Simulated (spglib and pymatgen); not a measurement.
## AgPd(IO3)3 structure problem

```cif
data_Ag2I6O18Pd2
_chemical_formula_sum 'Ag2 Pd2 I6 O18'
_space_group_name_H-M_alt 'P-1'
_space_group_IT_number 2
_space_group_name_Hall '-P 1'
_cell_length_a 7.47337
_cell_length_b 8.19669
_cell_length_c 8.78744
_cell_angle_alpha 62.867
_cell_angle_beta 76.422
_cell_angle_gamma 82.227
loop_
_atom_site_label
_atom_site_type_symbol
_atom_site_symmetry_multiplicity
_atom_site_Wyckoff_symbol
_atom_site_fract_x
_atom_site_fract_y
_atom_site_fract_z
_atom_site_occupancy
Ag1 Ag 2 i 0.31820 0.17410 0.16140 1
Pd1 Pd 1 b 0.00000 0.00000 0.50000 1
Pd2 Pd 1 a 0.00000 0.00000 0.00000 1
I1 I 2 i 0.27890 0.20600 0.60260 1
I2 I 2 i 0.74870 0.35460 0.23300 1
I3 I 2 i 0.30570 0.71650 0.21440 1
O1 O 2 i 0.13970 0.22270 0.44280 1
O2 O 2 i 0.07830 0.22190 0.77180 1
O3 O 2 i 0.31570 0.44830 0.50770 1
O4 O 2 i 0.90920 0.14210 0.27020 1
O5 O 2 i 0.21530 0.55980 0.00100 1
O6 O 2 i 0.53120 0.23280 0.31440 1
O7 O 2 i 0.27160 0.93300 0.01330 1
O8 O 2 i 0.66990 0.16360 0.65920 1
O9 O 2 i 0.55080 0.67660 0.13700 1
```

Q: Which lines does a powder of this crystal give with Co Kα radiation (λ = 1.79026 Å)?

A: Simulated powder pattern, Co Kα, λ = 1.79026 Å (kinematic, ideal powder, no thermal factors, no anomalous dispersion; the 30 strongest lines at most, above 1 %, up to 2θ = 90°):

| 2θ (°) | I/Imax (%) | hkl |
|---|---|---|
| 14.10 | 23 | (010) |
| 19.71 | 17 | (110) |
| 20.37 | 10 | (1 -1 0) |
| 25.11 | 13 | (112) |
| 26.33 | 16 | (1 -1 1) |
| 28.43 | 28 | (020) |
| 28.55 | 46 | (200) |
| 28.64 | 16 | (1 1 -1) |
| 29.10 | 11 | (201) |
| 29.38 | 10 | (022) |
| 29.82 | 100 | (122) |
| 31.09 | 66 | (-1 1 2) |
| 32.32 | 80 | (1 -2 0) |
| 32.98 | 30 | (212) |
| 33.07 | 45 | (-1 0 2) |
| 35.45 | 43 | (202) |
| 35.46 | 12 | (-1 2 2) |
| 35.75 | 12 | (221) |
| 35.87 | 24 | (0 -1 2) |
| 39.71 | 27 | (132) |
| 40.03 | 33 | (220) |
| 43.41 | 23 | (300) |
| 45.83 | 12 | (-2 2 2) |
| 47.98 | 24 | (0 -2 2) |
| 49.34 | 28 | (114) |
| 51.27 | 11 | (0 -3 1)+(323) |
| 52.36 | 16 | (042) |
| 53.44 | 22 | (034) |
| 53.66 | 12 | (-2 3 2) |
| 60.32 | 12 | (140) |

Coordinates from mp-1193499 of the Materials Project (computed, not measured). Analysis: spglib and pymatgen, 0.01 Å.
